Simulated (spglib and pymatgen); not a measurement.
# SmRu2 structure problem

A powder of SmRu2 is cubic.

Simulated powder pattern, Cu Kα1, λ = 1.54056 Å (kinematic, ideal powder, no thermal factors, no anomalous dispersion; the 18 strongest lines at most, above 1 %, up to 2θ = 90°):

| 2θ (°) | I/Imax (%) |
|---|---|
| 33.38 | 40 |
| 39.36 | 100 |
| 41.19 | 28 |
| 59.66 | 15 |
| 63.69 | 31 |
| 70.12 | 25 |
| 79.92 | 6.5 |
| 83.50 | 11 |
| 84.69 | 10 |

**Question.** What lattice and cell parameters give these lines?

**Answer.** With 1/d² = (h² + k² + l²)/a², the values of sin²θ stand in the ratios 8 : 11 : 12 : 24 : 27 : 32 : 40 : 43 : 44. Centring F, a = b = c = 7.586 Å, α = β = γ = 90.00°. Lines: 33.38° (220), 39.36° (311), 41.19° (222), 59.66° (422), 63.69° (511)+(333), 70.12° (440), 79.92° (620), 83.50° (533), 84.69° (622). The structure behind the pattern has space group Fd-3m, origin choice 1 (No. 227); the lines alone need not fix it.

Structure: Materials Project mp-1720, relaxed with DFT. By spglib and pymatgen, symprec 0.01 Å.
